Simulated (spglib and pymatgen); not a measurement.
La$_{3}$InGe: a form to analyse

Space group Fmm2 (No. 42); a = 17.491 Å, b = 17.534 Å, c = 16.267 Å, α = β = γ = 90.00°

```csv
atom,site,symmetry,x,y,z
La,4a,mm2,0.0000,0.0000,0.6434
La,4a,mm2,0.0000,0.0000,0.1393
La,4a,mm2,0.0000,0.0000,0.3490
La,4a,mm2,0.0000,0.0000,0.8555
La,16e,1,0.3151,0.1175,0.1341
La,16e,1,0.1151,0.1845,0.1396
La,16e,1,0.1808,0.1180,0.3637
La,16e,1,0.1163,0.3142,0.3660
La,8c,m..,0.0000,0.1658,0.4975
La,8d,.m.,0.3324,0.0000,0.4993
In,8b,..2,0.2500,0.2500,0.0005
In,8d,.m.,0.3232,0.0000,0.2976
In,8c,m..,0.0000,0.3253,0.2037
In,8d,.m.,0.1742,0.0000,0.2027
Ge,8c,m..,0.0000,0.1205,0.0004
Ge,8d,.m.,0.1184,0.0000,0.4980
Ge,8b,..2,0.2500,0.2500,0.2506
Ge,8c,m..,0.0000,0.1785,0.3018
```

**Question.** Which reflections appear in the electron diffraction pattern down [211]?

**Answer.** one of each Friedel pair, out to 0.36 1/Å (kinematic intensities, thin crystal, no double diffraction; above 0.5 % of the strongest):

```json
[
 {"hkl": "2 -4 0", "g (1/Å)": "0.255", "d (Å)": "3.919", "I (%)": "1.9"},
 {"hkl": "2 0 -4", "g (1/Å)": "0.271", "d (Å)": "3.688", "I (%)": "0.5"},
 {"hkl": "3 -3 -3", "g (1/Å)": "0.304", "d (Å)": "3.284", "I (%)": "0.8"},
 {"hkl": "0 4 -4", "g (1/Å)": "0.335", "d (Å)": "2.981", "I (%)": "62"},
 {"hkl": "3 -5 -1", "g (1/Å)": "0.338", "d (Å)": "2.955", "I (%)": "100"},
 {"hkl": "1 -5 3", "g (1/Å)": "0.344", "d (Å)": "2.904", "I (%)": "46"},
 {"hkl": "1 3 -5", "g (1/Å)": "0.356", "d (Å)": "2.806", "I (%)": "29"},
 {"hkl": "3 -1 -5", "g (1/Å)": "0.357", "d (Å)": "2.804", "I (%)": "43"}
]
```

The structure is the DFT-relaxed one (GGA, GGA+U or r2SCAN) of Materials Project entry mp-1224015. By spglib and pymatgen, symprec 0.01 Å.
